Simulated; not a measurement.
# Al(111) with 4 layers of random Al-Ta, 2x2: scattering by chemical disorder

Wanted: resistance against the alloy's length, first Al(111) with 4 layers of random Al-Ta, 2x2.

Method: plane-wave DFT, PBE, PAW files; ballistic transport by layer matching (Landauer), zero bias; PAW set soft_1.

**1. The starting structure**

The cell holds 40 atoms: 32 Al and 8 Ta. Cell: a = 5.725 Å, b = 5.725 Å, c = 23.429 Å, α = 93.5°, β = 86.5°, γ = 120.0°. It derives from Al. Regions: lead, 24 atoms (24 Al); scattering region, 16 atoms (8 Ta and 8 Al). The structure is stacked along c, and the current runs across the ab planes.

**2. With 4 alloy layers**

In 4 layers a share of 0.5 of the sites is given to Ta at random. The layers about the cell's end stay perfect and serve as the lead. Disorder leaves little or no symmetry, which makes such runs dear. Energies from -0.05 to 0.05 eV in steps of 0.05 eV are too few for the program's thermal sum, so it prints no conductance; for a metal the transmission near the Fermi level serves, at a fraction of the cost.

input.yaml reads:

```yaml
crystal:
  lattice:
    - [5.7246940741, 0.0, 0.0]
    - [-2.862347037, 4.957730497, 0.0]
    - [1.4311735185, -0.8262884162, 23.3709656917]
  atoms:
    - { symbol: Al, position: [0.9916666667, 0.0083333333, 0.05] }
    - { symbol: Al, position: [0.9916666667, 0.5083333333, 0.05] }
    - { symbol: Al, position: [0.4916666667, 0.0083333333, 0.05] }
    - { symbol: Al, position: [0.4916666667, 0.5083333333, 0.05] }
    - { symbol: Al, position: [0.1416666667, 0.3583333333, 0.15] }
    - { symbol: Al, position: [0.1416666667, 0.8583333333, 0.15] }
    - { symbol: Al, position: [0.6416666667, 0.3583333333, 0.15] }
    - { symbol: Al, position: [0.6416666667, 0.8583333333, 0.15] }
    - { symbol: Al, position: [0.2916666667, 0.2083333333, 0.25] }
    - { symbol: Al, position: [0.2916666667, 0.7083333333, 0.25] }
    - { symbol: Al, position: [0.7916666667, 0.2083333333, 0.25] }
    - { symbol: Al, position: [0.7916666667, 0.7083333333, 0.25] }
    - { symbol: Ta, position: [0.9416666667, 0.0583333333, 0.35] }
    - { symbol: Al, position: [0.9416666667, 0.5583333333, 0.35] }
    - { symbol: Al, position: [0.4416666667, 0.0583333333, 0.35] }
    - { symbol: Al, position: [0.4416666667, 0.5583333333, 0.35] }
    - { symbol: Ta, position: [0.0916666667, 0.4083333333, 0.45] }
    - { symbol: Al, position: [0.0916666667, 0.9083333333, 0.45] }
    - { symbol: Ta, position: [0.5916666667, 0.4083333333, 0.45] }
    - { symbol: Ta, position: [0.5916666667, 0.9083333333, 0.45] }
    - { symbol: Ta, position: [0.2416666667, 0.2583333333, 0.55] }
    - { symbol: Al, position: [0.2416666667, 0.7583333333, 0.55] }
    - { symbol: Al, position: [0.7416666667, 0.2583333333, 0.55] }
    - { symbol: Al, position: [0.7416666667, 0.7583333333, 0.55] }
    - { symbol: Ta, position: [0.8916666667, 0.1083333333, 0.65] }
    - { symbol: Ta, position: [0.8916666667, 0.6083333333, 0.65] }
    - { symbol: Al, position: [0.3916666667, 0.1083333333, 0.65] }
    - { symbol: Ta, position: [0.3916666667, 0.6083333333, 0.65] }
    - { symbol: Al, position: [0.0416666667, 0.4583333333, 0.75] }
    - { symbol: Al, position: [0.0416666667, 0.9583333333, 0.75] }
    - { symbol: Al, position: [0.5416666667, 0.4583333333, 0.75] }
    - { symbol: Al, position: [0.5416666667, 0.9583333333, 0.75] }
    - { symbol: Al, position: [0.1916666667, 0.3083333333, 0.85] }
    - { symbol: Al, position: [0.1916666667, 0.8083333333, 0.85] }
    - { symbol: Al, position: [0.6916666667, 0.3083333333, 0.85] }
    - { symbol: Al, position: [0.6916666667, 0.8083333333, 0.85] }
    - { symbol: Al, position: [0.8416666667, 0.1583333333, 0.95] }
    - { symbol: Al, position: [0.8416666667, 0.6583333333, 0.95] }
    - { symbol: Al, position: [0.3416666667, 0.1583333333, 0.95] }
    - { symbol: Al, position: [0.3416666667, 0.6583333333, 0.95] }
kpoints:
  mp_grid: { grid: [5, 5, 1] }
hamiltonian:
  xc: pbe
  pseudopotentials: { kind: paw, paw: { folder: soft_1 } }
scf:
  occupations: { method: fermi_dirac, width: 0.1 }
output:
  transmission:
    leads: [[0, 4]]
    kmesh: [10, 10]
    e_range: [-0.05, 0.05]
    de: 0.05
  write_potential: true
  write_density: true
  volumetric_format: npy
```

Launch:

```console
> dft run input.yaml --threads 4 --pin off --max-ram 15360MiB --backend cpu --events-out ev --progress --plain --runs-dir out
```

Numbers of over 12 decimals in the logs are rounded to 6 here.

What it wrote:

```text
Engine: dft, aarch64-unknown-linux-gnu
Pseudopotentials: kind: paw
Pseudopotential: Al, paw, valence charge 3, recommended cutoff 420 eV (normal), soft_1/Al.paw
Pseudopotential: Ta, paw, valence charge 13, recommended cutoff 420 eV (normal), soft_1/Ta.paw
Functional definition: PBE
  parameter kappa = 0.804
  parameter beta = 0.066725
  exchange = pbe_x(kappa = kappa, mu = beta*pi^2/3)
  correlation = pbe_c(beta = beta)
Crystal: 40 atoms, lattice volume = 663.303 Å³
Basis set: ecut = 420 eV, 13043 PW (Γ)
Bands: 140, of which v1, the nominal top of the filled ones, is band 100 counted from 1 (99 counted from 0)
Symmetry: 1 space group operations
Space group: P1 (ITA 1), of the structure as read, at distance tolerance 8.7e-5 Å
k-points: 13 of 25 (time reversal used)
Non-local potential: Al, projectors of the file, l = 0: 2, l = 1: 2, l = 2: 1
Non-local potential: Ta, projectors of the file, l = 0: 3, l = 1: 2, l = 2: 2, l = 3: 1
PAW form: soft (Blöchl's): semilocal exchange-correlation on the pseudo side does not see the compensation charge
PAW one-centre angular grid: Al, 110 points (default); XC on 64 Gauss nodes
PAW one-centre angular grid: Ta, 590 points (default); XC on 64 Gauss nodes
Initial density: superposition of atomic densities (chi_scale 0.1, normalization cell, long waves 24 % of neutral atoms (reshape's long-wave potential 1.24 eV rms, cloud 2.91 Å wide))
Initial wavefunctions: pseudopotential atomic-orbital guess
Functional: x = pbe(κ = 0.804, μ = 0.219515), c = pbe(β = 0.066725)
SCF iter   1: F=—  HF=-96690.398277 eV  |F-HF|=—  |Δ(HF+E_count)|=         —  Δρ=5.07e-2  dr2=1.29e3  ethr=3.10e-3  ⟨swp⟩=6.2  Hψ=7669  notcnv=0  defer=15
preconditioner: auto → Kerker (q_TF=auto, 2.234 Å⁻¹)  [metal: Δε(μ)=0.011 eV  Ē_g=5.939 eV  σ=0.100 eV  W_gap=0.03  n_scr=122 (ndim 8)  ℏωp=16.8 eV  f_vac=0.000  D(μ)=19.82/eV (n_scr^D=138)]
SCF iter   2: F=—  HF=-96677.356825 eV  |F-HF|=—  |Δ(HF+E_count)|=    1.30e1  Δρ=3.11e-2  dr2=4.61e2  ethr=3.10e-3  ⟨swp⟩=3.0  Hψ=2506  notcnv=0  defer=62
SCF iter   3: F=—  HF=-96669.038011 eV  |F-HF|=—  |Δ(HF+E_count)|=    8.32e0  Δρ=5.57e-3  dr2=1.63e0  ethr=3.10e-3  ⟨swp⟩=4.7  Hψ=4991  notcnv=0  defer=57
SCF iter   4: F=—  HF=-96668.922654 eV  |F-HF|=—  |Δ(HF+E_count)|=   1.15e-1  Δρ=1.41e-3  dr2=2.30e-2  ethr=8.16e-4  ⟨swp⟩=1.8  Hψ=1848  notcnv=0  defer=57
SCF iter   5: F=—  HF=-96668.917179 eV  |F-HF|=—  |Δ(HF+E_count)|=   5.47e-3  Δρ=3.08e-4  dr2=1.24e-3  ethr=1.15e-5  ⟨swp⟩=3.2  Hψ=2767  notcnv=0  defer=50
SCF iter   6: F=—  HF=-96668.916986 eV  |F-HF|=—  |Δ(HF+E_count)|=   1.94e-4  Δρ=5.66e-5  dr2=2.77e-4  ethr=6.19e-7  ⟨swp⟩=1.6  Hψ=1991  notcnv=0  defer=50
SCF iter   7: F=—  HF=-96668.916986 eV  |F-HF|=—  |Δ(HF+E_count)|=   3.02e-7  Δρ=1.68e-5  dr2=5.69e-6  ethr=1.38e-7  ⟨swp⟩=1.0  Hψ=1770  notcnv=0  defer=50
SCF iter   8: F=—  HF=-96668.917107 eV  |F-HF|=—  |Δ(HF+E_count)|=   1.21e-4  Δρ=2.75e-6  dr2=8.83e-7  ethr=2.85e-9  ⟨swp⟩=2.0  Hψ=2191  notcnv=0  defer=50
SCF iter   9: F=-96668.917107 eV  HF=-96668.917107 eV  |F-HF|=2.55e-8  |Δ(HF+E_count)|=   1.89e-8  Δρ=6.44e-7  dr2=2.67e-8  ethr=5.00e-11  ⟨swp⟩=12.5  Hψ=7823  notcnv=0
SCF 1 converged in 9 iterations: F = -96668.917107 eV  dr2 = 2.67e-8
  greatest PAW one-centre occupation: 0.999 electrons in one spin orbital (limit 2), on the Ta atom at site 16 (counted from 0), in its partial waves of l = 0
transmission: 174 of 1716 steps passed
transmission: 344 of 1716 steps passed
[...]
transmission: 1716 of 1716 steps passed
SCF converged after 9 iterations
Free energy (F): -96668.917107 eV
Harris-Foulkes:  -96668.917107 eV  (|F-HF|=2.55e-8)
Internal energy: -96668.300556 eV  (E = F + TS)
E sigma→0 (E₀):  -96668.608831 eV
Entropy (-TS):   -0.616551 eV (-15.414 meV/atom)
Fermi energy:    10.432299 eV
--- Per-component energies (eV) ---
  E_band       = -1159.458831
  E_kinetic    = 3879.532626
  E_local      = -37225.396309  (includes V_loc(G=0)·N_el)
  E_nonlocal   = 232.660014
  E_hartree    = 17850.104892
  E_xc         = -3780.796389
  E_vxc        = -2808.865999  (∫ρ·V_xc dr)
  E_paw        = -81459.825335  (= ΣΔE_a)
  E_vpaw       = -937.637922  (= ΣTr[D̂ρ^β])
  E_aug_tail   = 0.000670  (compensation charges beyond the density's cutoff)
  E_ewald      = 3835.419274
  E_smearing   = -0.616551  (= −TS)
  E_closure    = 0.000000  (closes the sum)
  Σ components = -96668.917107   (vs F -96668.917107, Δ=0.00e0)
--- Band table (eV; the first three rows and the last of 13) ---
  k-point 0: bands = [... 96 lower, 9.4072, 9.6316, 9.8096, 9.9889, 10.0411, 10.1160, 10.2810, 10.4414, ... 36 higher]
  k-point 1: bands = [... 96 lower, 9.7707, 9.9146, 10.0486, 10.1013, 10.1580, 10.2323, 10.3048, 10.6348, ... 36 higher]
  k-point 2: bands = [... 96 lower, 10.1999, 10.3233, 10.3974, 10.5355, 10.6250, 10.6456, 10.7081, 10.7714, ... 36 higher]
  k-point 12: bands = [... 96 lower, 10.0660, 10.2321, 10.2667, 10.3660, 10.5131, 10.6040, 10.6436, 10.7436, ... 36 higher]
--- Transmission ---
  basis      : 253 plane waves across, 33 finite elements along
  points     : 52, standing for a mesh of 10 x 10
  energies   : 3 from -0.050000 to 0.050000 eV about the Fermi level, 0.050000 eV apart; the leads are filled to 0.000000 eV, and channels, transmission and decay are at 0.000000 eV
  crystal 0  : Al4, at the sites [0, 4], period 2.3371 Å, over 14.02 Å; its Hamiltonian steps by up to 32.4 meV: too much for a lead, lay more layers or, if its atoms are ordered, name the step of that order
    offset         : up to 0.0000 Å between an atom of the period and one for which it stands
    channels       : 5.590000e0 a spin
    conductance    : none, the energies end too early or step too widely for 300 K: set another output.transmission.e_range or a lower de, or, where they end at an eighth of basis.ecutwfc, a higher one
  junction   : crystal 0 to crystal 0, 0.70 to 21.73 Å
    transmission   : 1.415893e0 a spin
    conductance    : none, the energies end too early or step too widely for 300 K: set another output.transmission.e_range or a lower de, or, where they end at an eighth of basis.ecutwfc, a higher one
```

The job ended after 4.7 min (4 threads of Arm Neoverse V2, shared host; peak memory 2.3 GiB).

Numbers from this step:

| Quantity | Value |
| --- | --- |
| free energy | -96668.9171 eV |
| energy at zero smearing | -96668.6088 eV |
| Fermi energy | 10.43 eV |
| cell area | 28.38 Å² |
| transmission per spin nearest the Fermi level | 1.416 |
| open channels per spin nearest the Fermi level | 5.59 |
| step of the lead's potential | 32.4 meV |

Per spin. Transmission, zone mean against energy, zero at the Fermi level:

```
energy (eV)  transmission, zone mean
    -0.0500                     1.36
     0.0000                     1.42
     0.0500                     1.43
```

Per spin. Open channels, zone mean, lead against energy, zero at the Fermi level:

```
energy (eV)  open channels, zone mean, lead
    -0.0500                            5.29
     0.0000                            5.59
     0.0500                            5.55
```

Transmission over k1 and k2. At 0.0000 eV from the Fermi level.

Ten even steps from '_' (0.87) to '@' (2.07):
```
++::::++++--::__**__
==..::----::......::
##++**==--======%%++
******==++++==**..%%
@@##==##**==**##==##
**%%..**==++++==****
##++%%======--==**++
==::......::----::..
++__**__::--++++::::
__==::**@@--@@**::==
```
Columns: k1 (b1) from -0.5 to 0.4; rows upwards: k2 (b2) from -0.5 to 0.4.

Open channels over k1 and k2. At 0.0000 eV from the Fermi level.

Ten even steps from '_' (3.00) to '@' (8.00):
```
==****@@****==__::__
::**==%%%%==**::::::
::@@%%%%%%%%%%@@::__
==**%%%%****%%%%**==
::**==%%**%%**%%==**
====**%%%%****%%%%**
::__::@@%%%%%%%%%%@@
::::::::**==%%%%==**
==__::__==****@@****
::==::::==::==::::==
```
Columns: k1 (b1) from -0.5 to 0.4; rows upwards: k2 (b2) from -0.5 to 0.4.

Over the solved energies the transmission per spin lies between 1.36 and 1.43, out of 5.48 channels of the lead on average (up to 5.59). The log calls the step of a lead's potential too much.

**3. With 8 alloy layers**

In 8 layers a share of 0.5 of the sites is given to Ta at random. A fresh draw is used; the growth of the resistance with length is what counts.

System of this step: Al(111) with 8 layers of random Al-Ta, 2x2. The cell holds 56 atoms: 40 Al and 16 Ta. Cell: a = 5.725 Å, b = 5.725 Å, c = 32.761 Å, α = 87.5°, β = 92.5°, γ = 120.0°. It derives from Al. Regions: lead, 24 atoms (24 Al); scattering region, 32 atoms (16 Al and 16 Ta). The structure is stacked along c, and the current runs across the ab planes.

input.yaml reads:

```yaml
crystal:
  lattice:
    - [5.7246940741, 0.0, 0.0]
    - [-2.862347037, 4.957730497, 0.0]
    - [-1.4311735185, 0.8262884162, 32.7193519684]
  atoms:
    - { symbol: Al, position: [0.005952381, 0.994047619, 0.0357142857] }
    - { symbol: Al, position: [0.005952381, 0.494047619, 0.0357142857] }
    - { symbol: Al, position: [0.505952381, 0.994047619, 0.0357142857] }
    - { symbol: Al, position: [0.505952381, 0.494047619, 0.0357142857] }
    - { symbol: Al, position: [0.1845238095, 0.3154761905, 0.1071428571] }
    - { symbol: Al, position: [0.1845238095, 0.8154761905, 0.1071428571] }
    - { symbol: Al, position: [0.6845238095, 0.3154761905, 0.1071428571] }
    - { symbol: Al, position: [0.6845238095, 0.8154761905, 0.1071428571] }
    - { symbol: Al, position: [0.3630952381, 0.1369047619, 0.1785714286] }
    - { symbol: Al, position: [0.3630952381, 0.6369047619, 0.1785714286] }
    - { symbol: Al, position: [0.8630952381, 0.1369047619, 0.1785714286] }
    - { symbol: Al, position: [0.8630952381, 0.6369047619, 0.1785714286] }
    - { symbol: Al, position: [0.0416666667, 0.9583333333, 0.25] }
    - { symbol: Al, position: [0.0416666667, 0.4583333333, 0.25] }
    - { symbol: Al, position: [0.5416666667, 0.9583333333, 0.25] }
    - { symbol: Ta, position: [0.5416666667, 0.4583333333, 0.25] }
    - { symbol: Ta, position: [0.2202380952, 0.2797619048, 0.3214285714] }
    - { symbol: Al, position: [0.2202380952, 0.7797619048, 0.3214285714] }
    - { symbol: Ta, position: [0.7202380952, 0.2797619048, 0.3214285714] }
    - { symbol: Al, position: [0.7202380952, 0.7797619048, 0.3214285714] }
    - { symbol: Ta, position: [0.3988095238, 0.1011904762, 0.3928571429] }
    - { symbol: Ta, position: [0.3988095238, 0.6011904762, 0.3928571429] }
    - { symbol: Al, position: [0.8988095238, 0.1011904762, 0.3928571429] }
    - { symbol: Ta, position: [0.8988095238, 0.6011904762, 0.3928571429] }
    - { symbol: Al, position: [0.0773809524, 0.9226190476, 0.4642857143] }
    - { symbol: Al, position: [0.0773809524, 0.4226190476, 0.4642857143] }
    - { symbol: Al, position: [0.5773809524, 0.9226190476, 0.4642857143] }
    - { symbol: Ta, position: [0.5773809524, 0.4226190476, 0.4642857143] }
    - { symbol: Ta, position: [0.255952381, 0.244047619, 0.5357142857] }
    - { symbol: Ta, position: [0.255952381, 0.744047619, 0.5357142857] }
    - { symbol: Ta, position: [0.755952381, 0.244047619, 0.5357142857] }
    - { symbol: Ta, position: [0.755952381, 0.744047619, 0.5357142857] }
    - { symbol: Al, position: [0.4345238095, 0.0654761905, 0.6071428571] }
    - { symbol: Al, position: [0.4345238095, 0.5654761905, 0.6071428571] }
    - { symbol: Ta, position: [0.9345238095, 0.0654761905, 0.6071428571] }
    - { symbol: Ta, position: [0.9345238095, 0.5654761905, 0.6071428571] }
    - { symbol: Ta, position: [0.1130952381, 0.8869047619, 0.6785714286] }
    - { symbol: Al, position: [0.1130952381, 0.3869047619, 0.6785714286] }
    - { symbol: Al, position: [0.6130952381, 0.8869047619, 0.6785714286] }
    - { symbol: Al, position: [0.6130952381, 0.3869047619, 0.6785714286] }
    - { symbol: Al, position: [0.2916666667, 0.2083333333, 0.75] }
    - { symbol: Al, position: [0.2916666667, 0.7083333333, 0.75] }
    - { symbol: Ta, position: [0.7916666667, 0.2083333333, 0.75] }
    - { symbol: Ta, position: [0.7916666667, 0.7083333333, 0.75] }
    - { symbol: Al, position: [0.4702380952, 0.0297619048, 0.8214285714] }
    - { symbol: Al, position: [0.4702380952, 0.5297619048, 0.8214285714] }
    - { symbol: Al, position: [0.9702380952, 0.0297619048, 0.8214285714] }
    - { symbol: Al, position: [0.9702380952, 0.5297619048, 0.8214285714] }
    - { symbol: Al, position: [0.1488095238, 0.8511904762, 0.8928571429] }
    - { symbol: Al, position: [0.1488095238, 0.3511904762, 0.8928571429] }
    - { symbol: Al, position: [0.6488095238, 0.8511904762, 0.8928571429] }
    - { symbol: Al, position: [0.6488095238, 0.3511904762, 0.8928571429] }
    - { symbol: Al, position: [0.3273809524, 0.1726190476, 0.9642857143] }
    - { symbol: Al, position: [0.3273809524, 0.6726190476, 0.9642857143] }
    - { symbol: Al, position: [0.8273809524, 0.1726190476, 0.9642857143] }
    - { symbol: Al, position: [0.8273809524, 0.6726190476, 0.9642857143] }
kpoints:
  mp_grid: { grid: [5, 5, 1] }
hamiltonian:
  xc: pbe
  pseudopotentials: { kind: paw, paw: { folder: soft_1 } }
scf:
  occupations: { method: fermi_dirac, width: 0.1 }
output:
  transmission:
    leads: [[0, 4]]
    kmesh: [10, 10]
    e_range: [-0.05, 0.05]
    de: 0.05
  write_potential: true
  write_density: true
  volumetric_format: npy
```

What it wrote:

```text
[...]
Crystal: 56 atoms, lattice volume = 928.624 Å³
Basis set: ecut = 420 eV, 18271 PW (Γ)
Bands: 220, of which v1, the nominal top of the filled ones, is band 164 counted from 1 (163 counted from 0)
Symmetry: 1 space group operations
[...]
k-points: 13 of 25 (time reversal used)
[...]
SCF iter   1: F=—  HF=-180443.835903 eV  |F-HF|=—  |Δ(HF+E_count)|=         —  Δρ=3.59e-2  dr2=5.04e2  ethr=3.10e-3  ⟨swp⟩=6.1  Hψ=11441  notcnv=0
[...]
SCF iter   9: F=-180435.520214 eV  HF=-180435.520214 eV  |F-HF|=2.74e-9  |Δ(HF+E_count)|=   1.56e-8  Δρ=3.18e-7  dr2=3.24e-9  ethr=2.92e-11  ⟨swp⟩=1.0  Hψ=7183  notcnv=0
SCF 1 converged in 9 iterations: F = -180435.520214 eV  dr2 = 3.24e-9
[...]
transmission: 255 of 2548 steps passed
transmission: 513 of 2548 steps passed
[...]
transmission: 2548 of 2548 steps passed
SCF converged after 9 iterations
Free energy (F): -180435.520214 eV
[...]
Internal energy: -180434.549674 eV  (E = F + TS)
E sigma→0 (E₀):  -180435.034944 eV
Entropy (-TS):   -0.970540 eV (-17.331 meV/atom)
Fermi energy:    11.501253 eV
[...]
--- Band table (eV; the first three rows and the last of 13) ---
  k-point 0: bands = [... 160 lower, 11.0753, 11.1365, 11.1603, 11.2176, 11.3706, 11.3925, 11.4709, 11.5704, ... 52 higher]
  k-point 1: bands = [... 160 lower, 11.1437, 11.1806, 11.2716, 11.2967, 11.3870, 11.4209, 11.5165, 11.6284, ... 52 higher]
  k-point 2: bands = [... 160 lower, 11.3396, 11.3989, 11.4745, 11.5500, 11.6262, 11.6324, 11.7087, 11.7377, ... 52 higher]
  k-point 12: bands = [... 160 lower, 11.2678, 11.2862, 11.4151, 11.4950, 11.5302, 11.5743, 11.6243, 11.6698, ... 52 higher]
--- Transmission ---
  basis      : 253 plane waves across, 49 finite elements along
  points     : 52, standing for a mesh of 10 x 10
[...]
channels       : 5.590000e0 a spin
[...]
junction   : crystal 0 to crystal 0, 0.70 to 31.08 Å
    transmission   : 8.731775e-1 a spin
[...]
```

Elapsed: 8.5 min, on 4 threads; peak memory 4.6 GiB.

Numbers from this step:

```
free energy                                   : -180435.5202 eV
energy at zero smearing                       : -180435.0349 eV
Fermi energy                                  : 11.50 eV
transmission per spin nearest the Fermi level : 0.8732
step of the lead's potential                  : 36.8 meV
```

Per spin. Transmission, zone mean against energy, zero at the Fermi level:

```
energy (eV)  transmission, zone mean
    -0.0500                    0.899
     0.0000                    0.873
     0.0500                    0.841
```

Over the solved energies the transmission per spin lies between 0.841 and 0.899, out of 5.49 channels of the lead on average (up to 5.59). The log calls the step of a lead's potential too much.

[end of part 1 of 2]

[Logs are printed without paths, hosts, clocks, repeated set-up lines and the standing remarks that a program may print on its own settings, such as how far it seeks lower states.]

[Hosts, paths, dates, database ids (printed as entryN), source tags and the programs' standing remarks are cut or masked in the printed files.]
